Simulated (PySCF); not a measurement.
Gas-phase reaction: 2 (CH3)3N → 2 NH3 + C6H6 + 6 H

Computed with PySCF (xtb for GFN2) and rigid-rotor harmonic-oscillator thermochemistry at 1 bar. † marks an energy on the PBE0/def2-TZVP geometry and frequencies; other levels use their own. MP2 freezes the core. Open shells (unrestricted): H (multiplicity 2); the rest are closed-shell singlets. GFN2 has no spin-polarisation term. B3LYP is the form with VWN-RPA correlation. MP2 isn't extrapolated to the basis-set limit; its ΔH°(298 K) is 1249.5 kJ in def2-SVP and 1259.5 kJ in def2-TZVPP. The harmonic model lacks anharmonicity and excited electronic states, which grow with temperature; levels with a mode under 35 cm⁻¹ are left out. Internal rotation in (CH3)3N is treated as a harmonic vibration of one conformer, which makes the entropy rough.

ΔH° and ΔS° at 298 K: B3LYP/def2-TZVP† 1338 kJ, 766 J/K; GFN2-xTB 1838 kJ, 763 J/K; HF/def2-TZVP† 1036 kJ, 766 J/K; MP2/def2-SVP† 1249 kJ, 766 J/K; MP2/def2-TZVPP† 1260 kJ, 766 J/K; PBE/def2-SVP 1340 kJ, 765 J/K.

With the heat capacities included, give log10 K (1 bar) at 800, 1200, 1600, 1800, 2500 K from B3LYP/def2-TZVP†, GFN2-xTB, HF/def2-TZVP†, MP2/def2-SVP†, MP2/def2-TZVPP†, PBE/def2-SVP.


```json
[
 {"T (K)": "800", "B3LYP/def2-TZVP†": "-45.8", "GFN2-xTB": "-78.6", "HF/def2-TZVP†": "-26.1", "MP2/def2-SVP†": "-40.0", "MP2/def2-TZVPP†": "-40.7", "PBE/def2-SVP": "-46.0"},
 {"T (K)": "1200", "B3LYP/def2-TZVP†": "-15.9", "GFN2-xTB": "-37.8", "HF/def2-TZVP†": "-2.7", "MP2/def2-SVP†": "-12.0", "MP2/def2-TZVPP†": "-12.4", "PBE/def2-SVP": "-16.1"},
 {"T (K)": "1600", "B3LYP/def2-TZVP†": "-0.9", "GFN2-xTB": "-17.3", "HF/def2-TZVP†": "9.0", "MP2/def2-SVP†": "2.0", "MP2/def2-TZVPP†": "1.7", "PBE/def2-SVP": "-1.1"},
 {"T (K)": "1800", "B3LYP/def2-TZVP†": "4.1", "GFN2-xTB": "-10.6", "HF/def2-TZVP†": "12.9", "MP2/def2-SVP†": "6.7", "MP2/def2-TZVPP†": "6.4", "PBE/def2-SVP": "3.9"},
 {"T (K)": "2500", "B3LYP/def2-TZVP†": "15.2", "GFN2-xTB": "4.6", "HF/def2-TZVP†": "21.5", "MP2/def2-SVP†": "17.1", "MP2/def2-TZVPP†": "16.9", "PBE/def2-SVP": "14.9"}
]
```
